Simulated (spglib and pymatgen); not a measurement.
An unreduced description of a crystal follows.

```xyz
28
Lattice="-6.3040 -9.8411 -4.4875 -3.7330 -9.5020 -8.8428 2.2233 -5.6944 0.8690" Properties=species:S:1:pos:R:3 pbc="T T T"
Ge    -4.6875   -14.4803    -5.1323
Ge    -1.7338   -10.1117    -5.9982
Ge    -7.9652   -16.4236    -9.4808
Ge    -1.2784    -2.5530    -1.5039
In    -5.5220   -18.6696    -8.5139
In    -1.2365    -5.9668    -2.0454
In    -1.9538   -13.5600    -6.0961
In    -4.7295   -11.0665    -4.5908
Li    -1.8713   -11.3638    -2.8836
Li    -2.9830    -8.5166    -3.3181
Li    -4.8495   -13.2676    -7.7395
Li    -3.7379   -16.1148    -7.3050
O     -4.1586   -11.5015    -8.9019
O     -4.3809   -16.8940    -9.3551
O     -3.0949   -15.3356    -5.2548
O     -7.7936   -21.4639   -11.4553
O     -2.9417   -14.2287    -7.9505
O     -1.9054    -5.0714    -4.0236
O     -6.7573   -12.3065    -7.5284
O     -0.9368    -7.5523    -3.6450
O     -8.7623   -18.9829   -11.8339
O     -6.4020   -19.2960   -10.3672
O     -7.0202   -16.2777   -10.9425
O     -4.0635   -12.8546    -5.6334
O     -5.6355   -13.6806    -9.8455
O     -5.5405   -15.0337    -6.5771
O     -3.2971    -7.2392    -5.1118
O     -2.6788   -10.2576    -4.5365
```

### Question
What is the symmetry of this crystal? Give space group, standard cell and sites.

### Answer
Orthorhombic, point group mmm, Pearson symbol oP28; the primitive cell holds 28 atoms. Sites, in one of the equivalent choices of origin:

Space group Pnma (No. 62); a = 10.890 Å, b = 6.174 Å, c = 5.069 Å, α = β = γ = 90.00°

```
atom  site  symmetry       x       y       z
----  ----  --------  ------  ------  ------
Li      4a        -1  0.0000  0.0000  0.0000
In      4c       .m.  0.2278  0.7500  0.4927
Ge      4c       .m.  0.0870  0.2500  0.4417
O       8d         1  0.1661  0.0322  0.2729
O       4c       .m.  0.0940  0.2500  0.7860
O       4c       .m.  0.4411  0.2500  0.2105
```

Structure: Materials Project mp-17854, relaxed with DFT. By spglib and pymatgen, symprec 0.01 Å.
